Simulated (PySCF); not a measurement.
Gas-phase reaction: 2 HOBr → Br2 + O2 + 2 H

Method: PySCF energies (xtb for GFN2) plus ideal-gas RRHO corrections (1 bar). † marks an energy on the PBE0/def2-TZVP geometry and frequencies; other levels use their own. CCSD(T) freezes the core. Open shells (unrestricted): O2 (multiplicity 3), H (multiplicity 2); the rest are closed-shell singlets. GFN2 has no spin-polarisation term. Br: all electrons, no relativistic terms. CCSD(T) isn't extrapolated to the basis-set limit.

```
level                ΔH°(298 K), kJ
-------------------  --------------
CCSD(T)/def2-SVP†               504
CCSD(T)/def2-TZVPP†             582
GFN2-xTB                          …
HF/def2-TZVP†                   374
M06-2X/def2-TZVP†               563
PBE/def2-SVP                      …
PBE/def2-TZVP†                  536
PBE0/def2-QZVP†                 546
r2SCAN/def2-TZVP†               536
LDA/def2-TZVP†                    …
ωB97X-V/def2-TZVP†                …
```

**Question.** Complete the blanks.

**Answer.** 
- GFN2-xTB, ΔH°(298 K), kJ: 898
- PBE/def2-SVP, ΔH°(298 K), kJ: 501
- LDA/def2-TZVP†, ΔH°(298 K), kJ: 627
- ωB97X-V/def2-TZVP†, ΔH°(298 K), kJ: 550
